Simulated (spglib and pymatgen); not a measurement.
Space group Pnma (No. 62); a = 11.6547 Å, b = 4.0497 Å, c = 10.1972 Å, α = β = γ = 90.00°

```csv
atom,site,symmetry,x,y,z
Sc,4c,.m.,0.0198,0.2500,0.8771
Sc,4c,.m.,0.1021,0.2500,0.5801
Sc,4c,.m.,0.2005,0.7500,0.3412
Si,4c,.m.,0.3216,0.2500,0.4862
Si,4c,.m.,0.3422,0.2500,0.2508
Si,4c,.m.,0.0454,0.2500,0.3073
Ir,4c,.m.,0.1765,0.2500,0.1106
```

Problem. Generate every atomic position in the conventional cell.

Solution. 28 atoms, in fractional coordinates:

```
atom       x       y       z
----  ------  ------  ------
Sc    0.0198  0.2500  0.8771
Sc    0.4802  0.7500  0.3771
Sc    0.5198  0.2500  0.6229
Sc    0.9802  0.7500  0.1229
Sc    0.1021  0.2500  0.5801
Sc    0.3979  0.7500  0.0801
Sc    0.6021  0.2500  0.9199
Sc    0.8979  0.7500  0.4199
Sc    0.2005  0.7500  0.3412
Sc    0.2995  0.2500  0.8412
Sc    0.7005  0.7500  0.1588
Sc    0.7995  0.2500  0.6588
Si    0.1784  0.7500  0.9862
Si    0.3216  0.2500  0.4862
Si    0.6784  0.7500  0.5138
Si    0.8216  0.2500  0.0138
Si    0.1578  0.7500  0.7508
Si    0.3422  0.2500  0.2508
Si    0.6578  0.7500  0.7492
Si    0.8422  0.2500  0.2492
Si    0.0454  0.2500  0.3073
Si    0.4546  0.7500  0.8073
Si    0.5454  0.2500  0.1927
Si    0.9546  0.7500  0.6927
Ir    0.1765  0.2500  0.1106
Ir    0.3235  0.7500  0.6106
Ir    0.6765  0.2500  0.3894
Ir    0.8235  0.7500  0.8894
```

Structure: Materials Project mp-1194432, relaxed with DFT. Analysis: spglib and pymatgen, 0.01 Å.
